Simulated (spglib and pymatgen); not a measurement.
Space group Fd-3m, origin choice 1 (No. 227); a = b = c = 12.1572 Å, α = β = γ = 90.00°

| atom | site | symmetry | x | y | z |
|---|---|---|---|---|---|
| Zr | 16c | .-3m | 0.1250 | 0.1250 | 0.1250 |
| Zr | 48f | 2.mm | 0.0000 | 0.0000 | 0.3118 |
| Fe | 32e | .3m | 0.3438 | 0.3438 | 0.3438 |

Question: What layers does a cut along (211) meet, and what is the surface unit cell?

Answer: Surface mesh 8.596 Å × 21.057 Å, angle 90.0°, area 181.01 Å². The stacking repeats (up to a lateral shift) every 2.482 Å. Layers (atoms within 0.1 Å grouped), per mesh:

```csv
layer,height (Å),atoms,gap to next (Å)
1,0.00,Zr2 Fe,0.32
2,0.32,Fe2 Zr4,0.31
3,0.63,Zr2,0.31
4,0.94,Zr4 Fe2,0.32
5,1.25,Fe Zr2,0.62
6,1.87,Fe2 Zr2,0.62
```

Coordinates from mp-17682 of the Materials Project (computed, not measured). (spglib and pymatgen; tolerance 0.01 Å.)
